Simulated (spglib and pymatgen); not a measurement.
```
CELL_PARAMETERS angstrom
      4.67602     0.00000     0.00000
      0.00000     4.67602     0.00000
      0.00000     0.00000     4.67602
ATOMIC_POSITIONS crystal
  Pm 0.00000 0.00000 0.00000
  In 0.00000 0.50000 0.50000
  In 0.50000 0.00000 0.50000
  In 0.50000 0.50000 0.00000
```

Q: Give the reciprocal lattice vectors (with 2π) and the volume of the Brillouin zone.

A: rows in 1/Å:
```
1.3437  0.0000  0.0000
0.0000  1.3437  0.0000
0.0000  0.0000  1.3437
```

Zone volume 2.426 Å⁻³.

Q: Reduce the Γ-centred 10×10×10 Monkhorst–Pack mesh by symmetry and time reversal: how many points are left?

A: 56 of 1000.

Q: Give a standard band path and its points in this reciprocal basis.

A: One answer among several that fit: the path of Hinuma et al. (seekpath, lattice type cP2): Γ–X, X–M, M–Γ, Γ–R, R–X, R–M.

| point | k1 | k2 | k3 |
|---|---|---|---|
| Γ | 0.0000 | 0.0000 | 0.0000 |
| X | 0.0000 | 0.5000 | 0.0000 |
| M | 0.5000 | 0.5000 | 0.0000 |
| R | 0.5000 | 0.5000 | 0.5000 |

The structure is the DFT-relaxed one (GGA, GGA+U or r2SCAN) of Materials Project entry mp-862920. Worked out with spglib and pymatgen to 0.01 Å.
